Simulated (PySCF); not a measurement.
HBN, charge +1, singlet, at a GFN2-xTB geometry (a state made from the parent by changing its charge); HF/def2-SVP (PySCF).

Starting point, a job that works:

The PySCF input:
```python
from pyscf import gto, scf

mol = gto.Mole()
mol.atom = '''
    B    -0.00000000   -0.00000000   -0.83000419
    N     0.00000000    0.00000000    0.39090477
    H     0.00000000    0.00000000    1.41368758
'''
mol.basis = 'def2-svp'
mol.charge = 1
mol.verbose = 4
mol.build()

mf = scf.RHF(mol)
mf.kernel()
mf.analyze()
```

It converges to -79.16021 Eh.

Edit:
```diff
 mol.charge = 1
+mol.max_memory = 4
 mol.build()
```

Predict the outcome of the edited job.

max_memory was typed in GB, but PySCF reads MB. The program accepts it and gives the same energy as the correct input, -79.16021 Eh, so here the slip does no harm.

Edit:
```diff
 mf = scf.RHF(mol)
-mf.kernel()
-mf.analyze()
+mf.kernel
+print('E =', mf.e_tot)
```

What happens when this is run?

mf.kernel was named but not called. No SCF is run; the script ends without an error and prints an energy of 0.

Edit:
```diff
 mol.atom = '''
+B    -0.00000000   -0.00000000   -0.83000419
```

What does the program do after this edit?

The line of atom 1 was pasted twice. The program stops before any SCF cycle: `RuntimeError: Electron number 17 and spin 0 are not consistent`.

Edit:
```diff
 mol.basis = 'def2-svp'
-mol.charge = 1
+mol.charge = 2
 mol.build()
```

What does the program do after this edit?

The charge was typed as 2. The program stops before any SCF cycle: `RuntimeError: Electron number 11 and spin 0 are not consistent`.
